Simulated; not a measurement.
Output of an unnamed-code run (abridged):

```
WARN dft: RAYON_NUM_THREADS=1 ignored (pool sized by the plan → 1); use --threads N
Pseudopotentials: kind: paw
Pseudopotential: As, paw, valence charge 15
Pseudopotential: Fe, paw, valence charge 16
Crystal: 4 atoms, lattice volume = 61.050 Å³
Basis set: ecut = 420 eV, 1195 PW (Γ), exchange–correlation on 72×72×48 points (8 copies of the dense FFT grid, shifted against one another)
Bands: 42, of which v1, the nominal top of the filled ones, is band 31 counted from 1 (30 counted from 0)
Symmetry: 8 space group operations
Space group: Cmcm (ITA 63), of the structure as read, at distance tolerance 3.9e-5 Å
Magnetic group: BNS 63.457 (UNI 555), of the structure as read, at distance tolerance 3.9e-5 Å
k-points: 64 of 343
Initial density: superposition of atomic densities (chi_scale 0.1, normalization cell)
Starting moments: Σ|m| = 8 μB on 2 of 4 sites
Initial wavefunctions: pseudopotential atomic-orbital guess
Eigensolver: davidson
Functional: x = pbe(κ = 0.804, μ = 0.2195149727645171), c = pbe(β = 0.06672455060314922)
iter 1 solved again at ethr=1.83e-4 eV; its pass at ethr=3.10e-3 eV (dr2=1.14e-1 eV) is discarded
SCF iter   1: F=—  HF=-18667.441461 eV  |F-HF|=—  |Δ(HF+E_count)|=         —  Δρ=4.68e-2 (↑4.51e-2 ↓4.68e-2)  dr2=1.17e-1  dr2_m=1.14e0  M=6.125 μB ∫|m|=6.342 μB  β_m=0.30  ethr=1.83e-4  ⟨swp⟩=1.0  Hψ=25324  notcnv=0
Mixer restart at iter 1: flushing history
all-band conjugate gradients solve this SCF's bands
preconditioner: auto → Kerker (q_TF=auto, 2.735 Å⁻¹)
spin=Collinear: Kerker preconditioning applied to the charge; magnetization (m = ρ↑ − ρ↓) channel mixes plain (no charge-response kernel on spin).
SCF iter   2: F=—  HF=-18667.875622 eV  |F-HF|=—  |Δ(HF+E_count)|=   4.34e-1  Δρ=4.35e-2 (↑3.54e-2 ↓4.35e-2)  dr2=1.15e-1  dr2_m=8.40e-1  M=5.892 μB ∫|m|=6.146 μB  β_m=0.52  ethr=1.83e-4  ⟨swp⟩=2.1  Hψ=6286  notcnv=0
SCF iter   3: F=—  HF=-18668.977813 eV  |F-HF|=—  |Δ(HF+E_count)|=    1.10e0  Δρ=1.83e-2 (↑1.83e-2 ↓1.53e-2)  dr2=5.34e-2  dr2_m=1.41e-1  M=5.259 μB ∫|m|=5.616 μB  β_m=0.75  ethr=1.83e-4  ⟨swp⟩=2.2  Hψ=10817  notcnv=0
SCF iter   4: F=—  HF=-18668.972834 eV  |F-HF|=—  |Δ(HF+E_count)|=   4.98e-3  Δρ=7.00e-3 (↑7.00e-3 ↓5.54e-3)  dr2=1.15e-1  dr2_m=8.68e-4  M=4.987 μB ∫|m|=5.374 μB  β_m=0.67  ethr=8.61e-5  ⟨swp⟩=2.0  Hψ=10933  notcnv=0  defer=77
SCF iter   5: F=—  HF=-18668.951707 eV  |F-HF|=—  |Δ(HF+E_count)|=   2.11e-2  Δρ=5.23e-3 (↑2.40e-3 ↓5.23e-3)  dr2=1.86e-2  dr2_m=1.67e-3  M=5.109 μB ∫|m|=5.480 μB  β_m=0.84  ethr=8.61e-5  ⟨swp⟩=2.2  Hψ=7738  notcnv=0  defer=79
SCF iter   6: F=—  HF=-18668.960060 eV  |F-HF|=—  |Δ(HF+E_count)|=   8.35e-3  Δρ=2.75e-3 (↑7.08e-4 ↓2.75e-3)  dr2=4.71e-3  dr2_m=7.89e-4  M=5.141 μB ∫|m|=5.511 μB  β_m=0.90  ethr=3.00e-5  ⟨swp⟩=2.4  Hψ=8269  notcnv=0  defer=138
SCF iter   7: F=—  HF=-18668.960487 eV  |F-HF|=—  |Δ(HF+E_count)|=   4.27e-4  Δρ=3.11e-4 (↑1.78e-4 ↓3.11e-4)  dr2=1.10e-4  dr2_m=1.28e-5  M=5.145 μB ∫|m|=5.518 μB  β_m=0.88  ethr=7.60e-6  ⟨swp⟩=2.0  Hψ=8424  notcnv=0  defer=95
SCF iter   8: F=—  HF=-18668.960482 eV  |F-HF|=—  |Δ(HF+E_count)|=   4.85e-6  Δρ=3.20e-4 (↑1.01e-4 ↓3.20e-4)  dr2=8.90e-5  dr2_m=9.83e-6  M=5.145 μB ∫|m|=5.518 μB  β_m=0.94  ethr=1.77e-7  ⟨swp⟩=2.1  Hψ=9303  notcnv=0  defer=109
SCF iter   9: F=—  HF=-18668.870006 eV  |F-HF|=—  |Δ(HF+E_count)|=         —  Δρ=2.46e-3 (↑1.06e-3 ↓2.46e-3)  dr2=1.20e-3  dr2_m=1.65e-3  M=5.191 μB ∫|m|=5.562 μB  β_m=0.94  ethr=1.44e-7  ⟨swp⟩=2.0  Hψ=6652  notcnv=0  defer=109
Mixer restart at iter 9: flushing history
iteration 9: the input's own smearing fills from here on; a Gaussian of 0.272 eV has filled iterations ahead of it
SCF iter  10: F=—  HF=-18668.870962 eV  |F-HF|=—  |Δ(HF+E_count)|=   9.57e-4  S|Δr|=    0.00e0  Δρ=1.67e-3 (↑1.67e-3 ↓1.54e-3)  dr2=4.65e-3  dr2_m=3.43e-5  M=5.181 μB ∫|m|=5.555 μB  β_m=0.82  ethr=1.44e-7  ⟨swp⟩=3.0  Hψ=10191  notcnv=0  defer=109
SCF iter  11: F=—  HF=-18668.871109 eV  |F-HF|=—  |Δ(HF+E_count)|=   1.46e-4  S|Δr|=    0.00e0  Δρ=2.68e-3 (↑7.32e-4 ↓2.68e-3)  dr2=5.94e-3  dr2_m=6.41e-4  M=5.220 μB ∫|m|=5.590 μB  β_m=0.66  ethr=1.44e-7  ⟨swp⟩=3.0  Hψ=10417  notcnv=0  defer=109
SCF iter  12: F=—  HF=-18668.870446 eV  |F-HF|=—  |Δ(HF+E_count)|=   6.62e-4  S|Δr|=    0.00e0  Δρ=2.36e-4 (↑4.53e-5 ↓2.36e-4)  dr2=2.72e-5  dr2_m=8.03e-6  M=5.208 μB ∫|m|=5.580 μB  β_m=0.76  ethr=1.44e-7  ⟨swp⟩=2.7  Hψ=9824  notcnv=0  defer=108
SCF iter  13: F=—  HF=-18668.870458 eV  |F-HF|=—  |Δ(HF+E_count)|=   1.11e-5  S|Δr|=    0.00e0  Δρ=1.15e-4 (↑2.73e-5 ↓1.15e-4)  dr2=3.60e-6  dr2_m=1.69e-6  M=5.208 μB ∫|m|=5.580 μB  β_m=0.88  ethr=4.39e-8  ⟨swp⟩=2.1  Hψ=6613  notcnv=0  defer=104
SCF iter  14: F=—  HF=-18668.870463 eV  |F-HF|=—  |Δ(HF+E_count)|=   5.75e-6  S|Δr|=    0.00e0  Δρ=5.15e-5 (↑2.13e-5 ↓5.15e-5)  dr2=1.78e-6  dr2_m=2.30e-7  M=5.208 μB ∫|m|=5.581 μB  β_m=0.94  ethr=5.81e-9  ⟨swp⟩=2.0  Hψ=9146  notcnv=0  defer=104
SCF iter  15: F=—  HF=-18668.870464 eV  |F-HF|=—  |Δ(HF+E_count)|=   5.77e-7  S|Δr|=    0.00e0  Δρ=3.03e-5 (↑1.14e-5 ↓3.03e-5)  dr2=8.69e-7  dr2_m=7.00e-8  M=5.209 μB ∫|m|=5.581 μB  β_m=0.82  ethr=2.87e-9  ⟨swp⟩=2.0  Hψ=7858  notcnv=0  defer=104
SCF iter  16: F=-18668.870464 eV  HF=-18668.870464 eV  |F-HF|=8.79e-9  |Δ(HF+E_count)|=   1.51e-7  S|Δr|=    0.00e0  Δρ=7.23e-6 (↑1.64e-6 ↓7.23e-6)  dr2=1.30e-8  dr2_m=8.69e-9  M=5.208 μB ∫|m|=5.581 μB  ethr=1.61e-10  ⟨swp⟩=7.3  Hψ=24800  notcnv=0
SCF 1 converged in 16 iterations: F = -18668.870464 eV  dr2 = 1.30e-8
Stability not checked (fill_not_monotonic)
SCF converged after 16 iterations
Magnetization: 5.2085 μB (33.6042 up, 28.3958 down)
Absolute magnetization: 5.5759 μB (∫|ρ↑−ρ↓|, with the PAW one-centre terms)
Spin contamination: 0.1901 ħ² per cell (⟨S²⟩ above its minimum at these occupations)
Per-site moments (μB) at R_I (Å): [(0.016463096637308983, 0.8889528827702919), (0.01646309663730928, 0.8889528827702919), (2.622082272356676, 1.091904013579936), (2.6220822723566752, 1.091904013579936)]
Free energy (F): -18668.870464 eV
Harris-Foulkes:  -18668.870464 eV  (|F-HF|=8.79e-9)
Internal energy: -18668.824773 eV  (E = F + TS)
E sigma→0 (E₀):  -18668.855234 eV
Entropy (-TS):   -0.045690 eV (-11.423 meV/atom)
Fermi energy:    15.574452 eV
--- Per-component energies (eV) ---
  E_band       = -883.152131
  E_kinetic    = 911.164559
  E_local      = -7838.773331  (includes V_loc(G=0)·N_el)
  E_nonlocal   = -884.547970
  E_hartree    = 3770.813211
  E_xc         = -393.308101
  E_vxc        = -460.922943  (∫ρ·V_xc dr)
  E_paw        = -6414.370512  (= ΣΔE_a)
  E_vpaw       = -151.696762  (= ΣTr[D̂ρ^β])
  E_aug_tail   = 0.001760  (compensation charges beyond the density's cutoff)
  E_ewald      = -7819.804389
  E_smearing   = -0.045690  (= −TS)
  E_closure    = -0.000000  (closes the sum)
  Σ components = -18668.870464   (vs F -18668.870464, Δ=0.00e0)
--- Forces (eV/Å), atoms counted from 1 ---
  atom   1  As     0.00000000    -7.16842038     0.00000000
  atom   2  As     0.00000000     7.16842038     0.00000000
  atom   3  Fe     0.00000000     0.47526645     0.00000000
  atom   4  Fe     0.00000000    -0.47526645     0.00000000
  max |Σ_I F_I| component: 0.00e0 eV/Å
--- Stress (GPa, compression-positive) ---
       -1.645034       0.000000       0.000000
        0.000000       8.121199       0.000000
        0.000000       0.000000      40.461986
  P = ⅓ Tr σ = 15.6461 GPa (156.461 kbar)
  The stress holds the Pulay correction. Without it, at fixed plane waves, as pw.x and ABINIT print it: P = 15.5934 GPa
--- Band table (eV; the first three rows and the last of 128) ---
  k-point 0 ↑: bands = ["-72.9991", "-72.9970", "-39.1597", "-39.1505", "-39.1243", "-39.1186", "-38.9992", "-38.9825", "-21.6537", "-21.4973", "-21.4917", "-21.4545", "-21.3337", "-21.2848", "-21.2696", "-21.2650", "-21.2294", "-21.2202", [...]
  k-point 1 ↑: bands = ["-72.9989", "-72.9970", "-39.1600", "-39.1517", "-39.1239", "-39.1188", "-38.9983", "-38.9832", "-21.6595", "-21.5116", "-21.4645", "-21.4514", "-21.3476", "-21.2769", "-21.2763", "-21.2677", "-21.2301", "-21.2122", [...]
  k-point 2 ↑: bands = ["-72.9986", "-72.9973", "-39.1604", "-39.1547", "-39.1230", "-39.1195", "-38.9958", "-38.9854", "-21.6595", "-21.5498", "-21.4417", "-21.4062", "-21.3744", "-21.2937", "-21.2647", "-21.2633", "-21.2313", "-21.2088", [...]
  k-point 63 ↓: bands = ["-70.0797", "-70.0795", "-36.2717", "-36.2706", "-36.2351", "-36.2331", "-36.2047", "-36.2037", "-21.6250", "-21.5858", "-21.4201", "-21.3972", "-21.3399", "-21.3060", "-21.2552", "-21.2548", "-21.2239", "-21.2101", [...]
```

The structure:

```xyz
4
Lattice="1.8030 -4.7646 0.0000 1.8030 4.7646 0.0000 0.0000 0.0000 3.5533" Properties=species:S:1:pos:R:3 pbc="T T T"
As     1.8030    -0.6099     0.8883
As     1.8030     0.6099     2.6650
Fe     1.8030    -3.3805     0.8883
Fe     1.8030     3.3805     2.6650
```
Moments meant for the start (each program seeds them in its own way; μB, in the order of the atoms As As Fe Fe): 0.0 0.0 4.0 4.0.

**Question.** Write an input that gives this output.

**Answer.** Other spellings and defaults could give the same log, and not every line can be read from it. The input that was run (DFT, PBE, plane waves, default PAW files):

Input for the unnamed code:
```yaml
crystal:
  lattice:
    - [1.80303300, -4.76457900, 0.00000000]
    - [1.80303300, 4.76457900, 0.00000000]
    - [0.00000000, 0.00000000, 3.55327400]
  atoms:
    - { symbol: As, position: [0.56400000, 0.43600000, 0.25000000] }
    - { symbol: As, position: [0.43600000, 0.56400000, 0.75000000] }
    - { symbol: Fe, position: [0.85475000, 0.14525000, 0.25000000], spin: 4.0 }
    - { symbol: Fe, position: [0.14525000, 0.85475000, 0.75000000], spin: 4.0 }
basis:
  ecutwfc: 420.0
kpoints:
  mp_grid: { grid: [7, 7, 7] }
hamiltonian:
  xc: pbe
  pseudopotentials: { kind: paw }
magnetization:
  spin_polarized: true
scf:
  occupations: { method: cold, width: 0.272 }
output:
  forces: true
  eigenvalues: true
  stress: true
```

The starting cell was generated: these elements placed on a structure prototype, without a prior relaxation; it need not be a known phase or ordering of this composition. The magnetic order is the one reached from the typed start; others were not searched systematically. With a pressure of about 16 GPa the cell is away from its equilibrium volume at this level. Forces in this geometry exceed 1 eV/Å. The unnamed code's pressure includes its estimate of the finite-basis (Pulay) stress.

The unnamed code is a program for electronic structure.
